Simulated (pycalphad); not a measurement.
## Effect of Zn content in Al-Sn-Zn

Computed with pycalphad from the COST 507 light-alloy database (1999), at 1 atm. These are 1990s assessments: newer ones move some temperatures and phases. Amounts are mole fractions of atoms.

```
alloy                      liquidus (K)  first solid  solidus (K)           phases at 620 K
-------------------------  ------------  -----------  -----------  ------------------------
Al-7.486Sn-2.118Zn (wt.%)           919       FCC_A1          496  FCC_A1 0.98, LIQUID 0.02
Al-7.44Sn-3.135Zn (wt.%)            917       FCC_A1          493  FCC_A1 0.98, LIQUID 0.02
Al-7.395Sn-4.162Zn (wt.%)           915       FCC_A1          490  FCC_A1 0.98, LIQUID 0.02
Al-7.305Sn-6.178Zn (wt.%)           912       FCC_A1          484  FCC_A1 0.98, LIQUID 0.02
Al-7.05Sn-11.9Zn (wt.%)             902       FCC_A1          471  FCC_A1 0.98, LIQUID 0.02
```

FCC_A1 is fcc.
